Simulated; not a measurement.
**Convergence test for NaH (Fm-3m, 2 atoms in the cell)**

```
NaH
1.0
    0.00000     2.38642     2.38642
    2.38642     0.00000     2.38642
    2.38642     2.38642     0.00000
Na H
1 1
Direct
  0.00000   0.00000   0.00000
  0.50000   0.50000   0.50000
```

Computed with PBE0, default PAW files made with PBE (plane waves).

The starting cell comes from a database of computed structures (which also holds hypothetical and non-ambient phases and stackings), without a prior relaxation at this level. The program's pressure includes its estimate of the finite-basis (Pulay) stress.

Held fixed: basis.ecutwfc = 420 eV; hamiltonian.xc = pbe0; hamiltonian.pseudopotentials = {kind: paw} (the program's default PAW files); scf.occupations.method = fixed.

ΔF is the free energy per atom less that of the last row (10 10 10).

The series runs over kpoints.mp_grid.grid = 5 5 5; 6 6 6; 7 7 7; 8 8 8; 10 10 10.

Question: From which setting on does the gap on the mesh stay within 0.05 eV of the last one?

Answer: From kpoints.mp_grid.grid = 8 8 8 on; the one before it is off by 0.50 eV. Only the last setting checks this, so the series should go further.

```
kpoints.mp_grid.grid  ΔF (meV/atom)  pressure (GPa)  gap on the mesh (eV)  k-points
--------------------  -------------  --------------  --------------------  --------
5 5 5                          0.07            0.54                 6.525        10
6 6 6                          0.00            0.53                 5.652        16
7 7 7                         -0.01            0.53                 6.118        20
8 8 8                          0.00            0.53                 5.602        29
10 10 10                       0.00            0.53                 5.621        47
```

Gaps are taken between levels on the mesh.

Keys are those of the program.
